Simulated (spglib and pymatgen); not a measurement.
**Sr3CdIrO6 structure problem**

The cell below is in an arbitrary setting: basis, origin, orientation and order of atoms are not standard.

```cif
data_Cd2Ir2O12Sr6
_chemical_formula_sum 'Cd2 Ir2 O12 Sr6'
_space_group_name_H-M_alt 'P 1'
_space_group_IT_number 1
_cell_length_a 11.89152
_cell_length_b 6.86369
_cell_length_c 6.86368
_cell_angle_alpha 89.953
_cell_angle_beta 54.680
_cell_angle_gamma 54.747
loop_
_space_group_symop_operation_xyz
  'x, y, z'
loop_
_atom_site_label
_atom_site_type_symbol
_atom_site_fract_x
_atom_site_fract_y
_atom_site_fract_z
_atom_site_occupancy
Cd1 Cd 0.93163 0.71895 0.32816 1
Cd2 Cd 0.43163 0.71895 0.32816 1
Ir1 Ir 0.18163 0.71895 0.82816 1
Ir2 Ir 0.68163 0.71895 0.82816 1
O1 O 0.12987 0.85432 0.59741 1
O2 O 0.09802 0.52005 0.86001 1
O3 O 0.96414 0.52005 0.59741 1
O4 O 0.23339 0.58358 0.05891 1
O5 O 0.73339 0.38468 0.86001 1
O6 O 0.39912 0.91785 0.05891 1
O7 O 0.89912 0.05322 0.19428 1
O8 O 0.46414 0.38468 0.46204 1
O9 O 0.59802 0.85432 0.19428 1
O10 O 0.26524 0.91785 0.79631 1
O11 O 0.76524 0.58358 0.46204 1
O12 O 0.62987 0.05322 0.79631 1
Sr1 Sr 0.79345 0.99532 0.96635 1
Sr2 Sr 0.56982 0.44258 0.68998 1
Sr3 Sr 0.06982 0.08076 0.32816 1
Sr4 Sr 0.43163 0.08076 0.68998 1
Sr5 Sr 0.93163 0.35713 0.96635 1
Sr6 Sr 0.29345 0.35713 0.32816 1
```

Determine the space group and list the independent atoms.

Trigonal, point group -3m, Pearson symbol hR22; the primitive cell holds 22 atoms. Sites, in one of the equivalent choices of origin:

Space group R-3c, hexagonal axes (No. 167); a = b = 9.7107 Å, c = 11.8784 Å, α = β = 90.00°, γ = 120.00°

```csv
atom,site,symmetry,x,y,z
Sr,18e,.2,0.3618,0.3618,0.7500
Cd,6a,32,0.0000,0.0000,0.2500
Ir,6b,-3.,0.0000,0.0000,0.0000
O,36f,1,0.1777,0.0212,0.1048
```

Structure: Materials Project mp-15269, relaxed with DFT. Analysis: spglib and pymatgen, 0.01 Å.
